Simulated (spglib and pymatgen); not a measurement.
## NdMnSi$_{2}$ in Cmcm

Space group Cmcm (No. 63); a = 4.0628 Å, b = 17.6908 Å, c = 3.9748 Å, α = 90.00°, β = 90.00°, γ = 90.00°

| atom | site | symmetry | x | y | z |
|---|---|---|---|---|---|
| Nd | 4c | m2m | 0.0000 | 0.1007 | 0.2500 |
| Mn | 4c | m2m | 0.0000 | 0.2498 | 0.7500 |
| Si | 4c | m2m | 0.0000 | 0.3239 | 0.2500 |
| Si | 4c | m2m | 0.0000 | 0.4640 | 0.2500 |

Question: Generate every atomic position in the conventional cell.

Answer: 16 atoms, in fractional coordinates:

| atom | x | y | z |
|---|---|---|---|
| Nd | 0.0000 | 0.1007 | 0.2500 |
| Nd | 0.0000 | 0.8993 | 0.7500 |
| Nd | 0.5000 | 0.3993 | 0.7500 |
| Nd | 0.5000 | 0.6007 | 0.2500 |
| Mn | 0.0000 | 0.2498 | 0.7500 |
| Mn | 0.0000 | 0.7502 | 0.2500 |
| Mn | 0.5000 | 0.2502 | 0.2500 |
| Mn | 0.5000 | 0.7498 | 0.7500 |
| Si | 0.0000 | 0.3239 | 0.2500 |
| Si | 0.0000 | 0.6761 | 0.7500 |
| Si | 0.5000 | 0.1761 | 0.7500 |
| Si | 0.5000 | 0.8239 | 0.2500 |
| Si | 0.0000 | 0.4640 | 0.2500 |
| Si | 0.0000 | 0.5360 | 0.7500 |
| Si | 0.5000 | 0.0360 | 0.7500 |
| Si | 0.5000 | 0.9640 | 0.2500 |

Coordinates from mp-9527 of the Materials Project (computed, not measured). Analysis: spglib and pymatgen, 0.01 Å.
